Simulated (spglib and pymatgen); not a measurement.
**YRh$_{2}$ structure problem**

Space group Fd-3m, origin choice 1 (No. 227); a = b = c = 7.507 Å, α = β = γ = 90.00°

| atom | site | symmetry | x | y | z |
|---|---|---|---|---|---|
| Y | 8b | -43m | 0.5000 | 0.5000 | 0.5000 |
| Rh | 16c | .-3m | 0.1250 | 0.1250 | 0.1250 |

Question: List the strongest reflections for Cu Kα radiation (λ = 1.54184 Å).

Answer: Simulated powder pattern, Cu Kα, λ = 1.54184 Å (kinematic, ideal powder, no thermal factors, no anomalous dispersion; the 30 strongest lines at most, above 1 %, up to 2θ = 90°):

```tsv
2θ (°)	I/Imax (%)	hkl
20.49	12	(111)
33.77	22	(220)
39.83	100	(311)
41.68	45	(222)
48.51	7.0	(400)
53.18	2.5	(331)
60.41	8.1	(422)
64.50	31	(511)+(333)
71.03	27	(440)
74.82	1.7	(531)
81.01	3.5	(620)
84.66	11	(533)
85.87	16	(622)
```

Structure: Materials Project mp-921, relaxed with DFT. By spglib and pymatgen, symprec 0.01 Å.
